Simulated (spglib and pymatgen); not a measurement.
Film: LaSeCl, Pnma (No. 62), a = 7.6430 Å, b = 4.3631 Å, c = 9.1431 Å, α = β = γ = 90.00°.

Substrate: Pt, Fm-3m (No. 225), a = b = c = 3.9432 Å, α = β = γ = 90.00°; face (001).

Q: Find a small coincidence cell for low-index faces of LaSeCl on Pt (001), and its misfit.

A: One answer among several that fit: lattice matching after Zur and McGill, cells up to 250 Å², about 3 % in length and 1 % in angle, strain as put on the film; geometry alone, chemistry at the interface ignored.

```
film face  film meshes  substrate meshes  area (Å²)  side 1 (Å)  side 2 (Å)  angle (°)  strain 1 (%)  strain 2 (%)
---------  -----------  ----------------  ---------  ----------  ----------  ---------  ------------  ------------
(100)             none                 –          –           –           –          –             –             –
(010)             none                 –          –           –           –          –             –             –
(001)                7                30      233.2       11.83       19.72       90.0          +2.0          -2.0
(110)             none                 –          –           –           –          –             –             –
```

Pt: Coordinates from mp-126 of the Materials Project (computed, not measured).

Coordinates from mp-1102246 of the Materials Project (computed, not measured). Worked out with spglib and pymatgen to 0.01 Å.
